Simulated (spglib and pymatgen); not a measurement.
## Ho$_{4}$Ga$_{12}$Ni: a form to analyse

```
Ho4Ga12Ni
1.0
   -4.23611     4.23611     4.23611
    4.23611    -4.23611     4.23611
    4.23611     4.23611    -4.23611
Ho Ga Ni
4 12 1
Cartesian
  2.11806   2.11806  -2.11806
  2.11806  -2.11806   2.11806
  2.11806   2.11806   2.11806
 -2.11806   2.11806   2.11806
  0.00000   4.23611   2.11806
  4.23611   0.00000   2.11806
  2.11806   0.00000   4.23611
  2.11806   4.23611   0.00000
  4.23611   2.11806   0.00000
  0.00000   2.11806   4.23611
  0.00000   0.00000   6.03502
  0.00000   0.00000   2.43720
  6.03502   0.00000   0.00000
  2.43720   0.00000   0.00000
  0.00000   6.03502   0.00000
  0.00000   2.43720   0.00000
  0.00000   0.00000   0.00000
```

**Question.** Give the reciprocal lattice vectors (with 2π) and the volume of the Brillouin zone.

**Answer.** rows in 1/Å:
```
0.0000  0.7416  0.7416
0.7416  0.0000  0.7416
0.7416  0.7416  0.0000
```

Zone volume 0.8158 Å⁻³.

**Question.** How many irreducible k-points remain of a Γ-centred 6×6×6 mesh, with time reversal?

**Answer.** 16 of 216.

The structure is the DFT-relaxed one (GGA, GGA+U or r2SCAN) of Materials Project entry mp-1106064. Analysis: spglib and pymatgen, 0.01 Å.
